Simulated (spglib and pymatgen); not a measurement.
# Tb2AlCo2 in Immm

```cif
data_Al2Co4Tb4
_chemical_formula_sum 'Tb4 Al2 Co4'
_space_group_name_H-M_alt 'Immm'
_space_group_IT_number 71
_space_group_name_Hall '-I 2 2'
_cell_length_a 4.02037
_cell_length_b 5.44174
_cell_length_c 8.33960
_cell_angle_alpha 90.000
_cell_angle_beta 90.000
_cell_angle_gamma 90.000
loop_
_atom_site_label
_atom_site_type_symbol
_atom_site_symmetry_multiplicity
_atom_site_Wyckoff_symbol
_atom_site_fract_x
_atom_site_fract_y
_atom_site_fract_z
_atom_site_occupancy
Tb1 Tb 4 j 0.00000 0.50000 0.20441 1
Al1 Al 2 a 0.00000 0.00000 0.00000 1
Co1 Co 4 h 0.00000 0.22208 0.50000 1
```

Describe the stacking of atomic layers parallel to (110) and the surface mesh of an ideal cut.

Surface mesh 5.369 Å × 5.369 Å, angle 101.9°, area 28.21 Å². The stacking repeats (up to a lateral shift) every 3.234 Å. Layers (atoms within 0.1 Å grouped), per mesh:

| layer | height (Å) | atoms | gap to next (Å) |
|---|---|---|---|
| 1 | 0.00 | Co | 0.72 |
| 2 | 0.72 | Al | 0.72 |
| 3 | 1.44 | Co | 0.90 |
| 4 | 2.33 | Tb2 | 0.90 |

Coordinates from mp-13432 of the Materials Project (computed, not measured). By spglib and pymatgen, symprec 0.01 Å.
